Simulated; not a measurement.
A self-consistent single point of ZnF₂ (Cmm2, 6 atoms in the cell) with the unnamed code.

Level of theory: PBE, PAW files (plane waves; the unnamed code).

```xyz
6
Lattice="4.6765 0.0000 0.0000 0.0000 4.6765 0.0000 0.0000 0.0000 3.1143" Properties=species:S:1:pos:R:3 pbc="T T T"
Zn     0.0000     0.0000     0.0500
Zn     2.3382     2.3382     1.5572
F      1.4170     1.4170     0.0000
F      3.7552     0.9213     1.5572
F      0.9213     3.7552     1.5572
F      3.2595     3.2595     0.0000
```

Reference input (self-consistent single point, DFT, PBE, plane waves, PAW files): basis.ecutwfc = 30.9 Ry; kpoints.mp_grid.grid = 5 5 8; hamiltonian.xc = pbe; hamiltonian.pseudopotentials = {kind: paw} (the program's default PAW files); scf.occupations.method = fermi_dirac; scf.occupations.width = 0.0007 Ry. This run's input differs from it in these lines:

Input for the unnamed code:
```diff
@@ -16,3 +16,4 @@
   mp_grid:
-    grid: [5, 5, 8]
+    grid: [7, 7, 10]
+    shift: [0.5, 0.5, 0.5]
 hamiltonian:
```

Output, abridged:

```
SCF iter   1: F=—  HF=-9880.506831 eV  |F-HF|=—  |Δ(HF+E_count)|=         —  Δρ=2.01e-1  dr2=1.68e1  ethr=3.10e-3  ⟨swp⟩=6.0  Hψ=11261  notcnv=0
all-band conjugate gradients solve this SCF's bands
preconditioner: auto → Resta (q_TF=auto, 2.608 Å⁻¹)
SCF iter   2: F=—  HF=-9874.739313 eV  |F-HF|=—  |Δ(HF+E_count)|=    5.77e0  Δρ=4.20e-2  dr2=9.38e-1  ethr=3.10e-3  ⟨swp⟩=3.0  Hψ=7171  notcnv=0  defer=138
   [... lines left out ...]
SCF iter   7: F=—  HF=-9874.080153 eV  |F-HF|=—  |Δ(HF+E_count)|=   1.66e-4  Δρ=5.69e-4  dr2=1.22e-4  ethr=3.87e-6  ⟨swp⟩=2.0  Hψ=4522  notcnv=0  defer=138
SCF iter   8: F=—  HF=-9874.080191 eV  |F-HF|=—  |Δ(HF+E_count)|=   3.82e-5  Δρ=9.59e-5  dr2=4.07e-6  ethr=2.35e-7  ⟨swp⟩=2.0  Hψ=4512  notcnv=0  defer=138
SCF iter   9: F=—  HF=-9874.080171 eV  |F-HF|=—  |Δ(HF+E_count)|=   1.99e-5  Δρ=2.57e-5  dr2=2.51e-7  ethr=7.83e-9  ⟨swp⟩=2.0  Hψ=4024  notcnv=0  defer=138
SCF iter  10: F=-9874.080171 eV  HF=-9874.080171 eV  |F-HF|=6.23e-8  |Δ(HF+E_count)|=   4.79e-8  Δρ=1.34e-5  dr2=6.61e-8  ethr=1.92e-10  ⟨swp⟩=11.8  Hψ=12934  notcnv=0
SCF 1 converged in 10 iterations: F = -9874.080171 eV  dr2 = 6.61e-8
Free energy (F): -9874.080171 eV
Internal energy: -9874.080171 eV  (E = F + TS)
E sigma→0 (E₀):  -9874.080171 eV
Fermi energy:    5.925570 eV
--- Forces (eV/Å), atoms counted from 1 ---
  atom   1  Zn    -0.00000000     0.00000000    -0.44932254
  atom   2  Zn     0.00000000    -0.00000000     0.00412903
  atom   3  F     -0.03168104    -0.03168104    -0.00802568
  atom   4  F     -0.05184404     0.05184404     0.23062164
  atom   5  F      0.05184404    -0.05184404     0.23062164
  atom   6  F      0.03168104     0.03168104    -0.00802568
--- Stress (GPa, compression-positive) ---
        8.194534      -0.114210      -0.000000
       -0.114210       8.194534      -0.000000
       -0.000000      -0.000000       9.347642
  P = ⅓ Tr σ = 8.5789 GPa (85.789 kbar)
  The stress holds the Pulay correction. Without it, at fixed plane waves, as pw.x and ABINIT print it: P = 8.0225 GPa
```

The run converged in 10 iterations. Against the reference run the free energy stays essentially unchanged (within 1 meV/atom), the pressure stays at 8.58 GPa, the largest force stays at 0.449 eV/Å and the gap on the mesh goes from 3.603 to 3.878 eV.

The starting cell has typed, rounded lattice constants, without a prior relaxation at this level. Its lattice was rescaled by up to half a per cent. One atom was moved a little off its site on purpose. The unnamed code's pressure includes its estimate of the finite-basis (Pulay) stress. Without the estimate this run gives 8.02 GPa. Another mesh or the band path of this cell gives a smaller gap, so this value is not converged in the mesh.
